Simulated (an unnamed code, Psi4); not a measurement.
Approach curve of the dimer H4Si2 ··· H3N (SMILES [SiH2]=[SiH2] and N). Monomers: optimised at B3LYP-D3(BJ) (def2-TZVP), held rigid. Orientation: lowest of the rigid-body minima from ten starts at GFN2-xTB. The monomers approach along the line of their centres of mass (distance R); nothing else relaxes.

Levels: SAPT0/jun-cc-pVDZ, frozen core (Psi4); PBE/def2-TZVP, counterpoise-corrected (Psi4); B3LYP/def2-TZVP, counterpoise-corrected (Psi4); wB97X-D/def2-TZVP, counterpoise-corrected (Psi4); MP2/aug-cc-pVTZ = DF-MP2/aug-cc-pVTZ, frozen core, counterpoise-corrected run with Psi4; CCSD(T)/aug-cc-pVDZ = CCSD(T) on RHF/aug-cc-pVDZ, frozen core, counterpoise-corrected (unnamed code).

Cost and agreement with CCSD(T)/aug-cc-pVDZ over the 11 points of the scan, with CCSD(T)/aug-cc-pVDZ as yardstick. Costs are rough ratios of core time within Psi4 on shared cores, each with its mean field (Kohn-Sham runs search longer for lower solutions than correlated ones do); the miss is the largest difference from CCSD(T) of the interaction energy, in kcal/mol.

Question: Which is the cheapest of these levels that stays within 1.1 kcal/mol of CCSD(T)/aug-cc-pVDZ?

Answer: SAPT0/jun-cc-pVDZ.

```
level              relative cost  largest difference
-----------------  -------------  ------------------
SAPT0/jun-cc-pVDZ              1                0.92
PBE/def2-TZVP                  2                1.13
B3LYP/def2-TZVP                2                1.26
wB97X-D/def2-TZVP              3                1.24
MP2/aug-cc-pVTZ                4                1.06
```

Costs within a factor of two of each other count as equal.
